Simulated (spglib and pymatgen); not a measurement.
# Lu2AlCo3 structure problem

A powder of Lu$_{2}$AlCo$_{3}$ is trigonal.

Simulated powder pattern, Cu Kα, λ = 1.54184 Å (kinematic, ideal powder, no thermal factors, no anomalous dispersion; the 18 strongest lines at most, above 1 %, up to 2θ = 90°):

```csv
2θ (°),I/Imax (%)
21.18,50
34.44,68
37.27,82
40.78,69
42.04,100
43.13,14
44.46,32
54.42,9.6
61.70,13
63.56,35
66.91,25
68.70,17
69.00,9.4
71.35,16
72.61,24
79.45,18
84.57,16
89.55,10
```

### Question
Index the lines and give the lattice centring and cell parameters.

### Answer
Centring R, a = b = 5.2082 Å, c = 11.4213 Å, α = β = 90.00°, γ = 120.00°. Lines: 21.18° (1 0 -1 1), 34.44° (1 1 -2 0), 37.27° (1 0 -1 4), 40.78° (0 2 -2 1), 42.04° (1 1 -2 3), 43.13° (2 0 -2 2), 44.46° (0 1 -1 5), 54.42° (2 1 -3 1), 61.70° (3 0 -3 0), 63.56° (2 1 -3 4), 66.91° (3 0 -3 3)+(0 3 -3 3), 68.70° (1 2 -3 5), 69.00° (0 1 -1 8), 71.35° (0 2 -2 7), 72.61° (2 2 -4 0), 79.45° (2 0 -2 8), 84.57° (1 3 -4 4), 89.55° (1 2 -3 8). The structure behind the pattern has space group R-3m, hexagonal axes (No. 166); the lines alone need not fix it.

Structure: Materials Project mp-1222339, relaxed with DFT. By spglib and pymatgen, symprec 0.01 Å.
